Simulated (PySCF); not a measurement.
Gas-phase reaction: Ge3H8 + F2 → GeF2 + 2 GeH4

Energies from PySCF, thermal terms from the rigid-rotor harmonic-oscillator model, ideal gas at 1 bar. † marks an energy on the PBE0/def2-TZVP geometry and frequencies; other levels use their own. MP2 freezes the core. 6-31G* has spherical d functions here. All species are closed-shell singlets. Ge: all electrons, no relativistic terms. MP2 isn't extrapolated to the basis-set limit; its ΔH°(298 K) is -575.4 kJ in def2-SVP and -577.6 kJ in def2-TZVPP. The harmonic model lacks anharmonicity and excited electronic states, which grow with temperature; levels with a mode under 35 cm⁻¹ are left out. Internal rotation in Ge3H8 is treated as a harmonic vibration of one conformer, which makes the entropy rough.

ΔH° and ΔS° at 298 K: BLYP/def2-TZVP† -594 kJ, 117 J/K; HF/6-31G* -608 kJ, 119 J/K; HF/def2-TZVP† -645 kJ, 117 J/K; M06-2X/def2-TZVP† -606 kJ, 117 J/K; MP2/def2-SVP† -575 kJ, 117 J/K.

### Question
With the heat capacities included, give log10 K (1 bar) at 500, 800, 1400, 1600, 2000 K from BLYP/def2-TZVP†, HF/6-31G*, HF/def2-TZVP†, M06-2X/def2-TZVP†, MP2/def2-SVP†.

### Answer
```csv
T (K),BLYP/def2-TZVP†,HF/6-31G*,HF/def2-TZVP†,M06-2X/def2-TZVP†,MP2/def2-SVP†
500,68.0,69.7,73.3,69.3,66.1
800,44.5,45.6,47.8,45.3,43.3
1400,27.4,28.1,29.3,27.9,26.8
1600,24.5,25.2,26.2,25.0,23.9
2000,20.5,21.0,21.8,20.8,20.0
```
